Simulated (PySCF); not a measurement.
Gas-phase reaction: 3 HBr + 3 AlBr = 2 AlBr3 + AlH3

Computed with PySCF and rigid-rotor harmonic-oscillator thermochemistry at 1 bar. † marks an energy on the PBE0/def2-TZVP geometry and frequencies; other levels use their own. MP2 and CCSD(T) freeze the core. All species are closed-shell singlets. Br: all electrons, no relativistic terms. AlH3: computed as isolated molecules; such fragments, hydroxides, amides, oligomers or adducts are transient or little studied in the gas. MP2 isn't extrapolated to the basis-set limit; its ΔH°(298 K) is -641.0 kJ in def2-SVP and -651.8 kJ in def2-TZVPP. CCSD(T) isn't extrapolated to the basis-set limit; its ΔH°(298 K) is -573.1 kJ in def2-SVP and -594.2 kJ in def2-TZVPP. The harmonic model lacks anharmonicity and excited electronic states, which grow with temperature; levels with a mode under 35 cm⁻¹ are left out. Soft modes under 120 cm⁻¹ make the harmonic entropy rough for AlBr3.

ΔH° and ΔS° at 298 K: CCSD(T)/def2-TZVPP† -594 kJ, -410 J/K; HF/def2-TZVP† -606 kJ, -410 J/K; MP2/def2-TZVPP† -652 kJ, -410 J/K; PBE/def2-SVP -575 kJ, -408 J/K; PBE0/def2-QZVP† -600 kJ, -410 J/K; PBE0/def2-TZVP -601 kJ, -410 J/K.

Question: With the heat capacities included, give log10 K (1 bar) at 600, 1400, 1600, 1800, 2000 K from CCSD(T)/def2-TZVPP†, HF/def2-TZVP†, MP2/def2-TZVPP†, PBE/def2-SVP, PBE0/def2-QZVP†, PBE0/def2-TZVP.

Answer: 
```tsv
T (K)	CCSD(T)/def2-TZVPP†	HF/def2-TZVP†	MP2/def2-TZVPP†	PBE/def2-SVP	PBE0/def2-QZVP†	PBE0/def2-TZVP
600	30.4	31.4	35.4	28.8	30.9	31.0
1400	1.3	1.8	3.5	0.7	1.5	1.6
1600	-1.3	-0.9	0.6	-1.8	-1.1	-1.1
1800	-3.4	-3.0	-1.7	-3.8	-3.2	-3.1
2000	-5.0	-4.7	-3.5	-5.4	-4.8	-4.8
```
